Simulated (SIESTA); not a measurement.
# A short convergence ladder for Sc (P6_3/mmc, 2 atoms in the cell)

```
Sc
1.0
    1.65996    -2.87514     0.00000
    1.65996     2.87514     0.00000
    0.00000     0.00000     5.28581
Sc
2
Direct
  0.33333   0.66667   0.25000
  0.66667   0.33333   0.75000
```

Base method: SIESTA with GGA PBE, numerical atomic orbitals DZP, PseudoDojo PBE standard norm-conserving potentials (rewritten from UPF to PSML).

Base settings: XC.functional = GGA; XC.authors = PBE; potentials = PseudoDojo PBE standard; PAO.BasisSize = DZP; PAO.EnergyShift = 0.005 Ry; MeshCutoff = 400 Ry; kgrid.MonkhorstPack = 5 5 3; OccupationFunction = FD; ElectronicTemperature = 1160.45 K; MaxSCFIterations = 150.

Core times come from one kind of shared machine, to one figure; runs under 30 s give none.

**The size of a vacancy's supercell**

On Sc (P6_3/mmc, 2 atoms in the cell), and larger cells.

Steps: 1 x 1 x 1 supercell, one Sc atom taken out, nothing relaxed; 2 x 1 x 1 supercell, one Sc atom taken out, nothing relaxed; and so on, with the mesh thinned in proportion.

Only quantities that move along the ladder and can be compared are tabulated.

```csv
atoms,unrelaxed vacancy energy (eV),core time / last (rough)
2,1.455,–
4,2.004,0.4
8,2.376,0.7
16,2.233,1
```

Smallest size that holds the unrelaxed vacancy energy within 0.1 eV: not settled: the last two steps still differ by 0.14 eV, over half the tolerance, so the ladder does not show it.

On the base run: the starting cell has typed, rounded lattice constants, without a prior relaxation at this level. Its lattice was rescaled by up to half a per cent. Values carry the incompleteness of an atom-centred basis. Without a gap this mesh is coarse (it stands for a supercell whose shortest vector is 16 Å).
